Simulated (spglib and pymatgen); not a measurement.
The cell below is in an arbitrary setting: basis, origin, orientation and order of atoms are not standard.

```
DyVSb3
1.0
    0.00000     6.15142     6.18277
   12.75363     6.15142     6.18277
  -12.75363     0.00000    -6.18277
Dy Sb V
4 12 4
Direct
  0.32033   0.54146   0.63071
  0.44773   0.42198   0.13863
  0.82033   0.54938   0.63863
  0.94773   0.41406   0.13071
  0.38142   0.23433   0.13467
  0.86220   0.01092   0.64204
  0.20067   0.77383   0.24342
  0.90586   0.95252   0.12730
  0.40586   0.96726   0.14204
  0.06739   0.40711   0.74342
  0.38664   0.72911   0.63467
  0.88142   0.73433   0.63467
  0.70067   0.55633   0.02592
  0.56739   0.18961   0.52592
  0.88664   0.22911   0.13467
  0.36220   0.99618   0.62730
  0.78518   0.33057   0.63467
  0.48288   0.13287   0.63467
  0.98288   0.63287   0.13467
  0.28518   0.83057   0.13467
```

Task: What is the symmetry of this crystal? Give space group, standard cell and sites.

Result: Orthorhombic, point group mmm, Pearson symbol oP20; the primitive cell holds 20 atoms. Sites, in one of the equivalent choices of origin:

Space group Pbcm (No. 57); a = 12.7536 Å, b = 6.1514 Å, c = 6.1828 Å, α = 90.00°, β = 90.00°, γ = 90.00°

| atom | site | symmetry | x | y | z |
|---|---|---|---|---|---|
| Dy | 4d | ..m | 0.6863 | 0.4960 | 0.2500 |
| V | 4c | 2.. | 0.0988 | 0.2500 | 0.0000 |
| Sb | 4d | ..m | 0.0666 | 0.8912 | 0.2500 |
| Sb | 4d | ..m | 0.2282 | 0.5074 | 0.2500 |
| Sb | 4c | 2.. | 0.4974 | 0.2500 | 0.0000 |

Structure: Materials Project mp-1181506, relaxed with DFT. (spglib and pymatgen; tolerance 0.01 Å.)
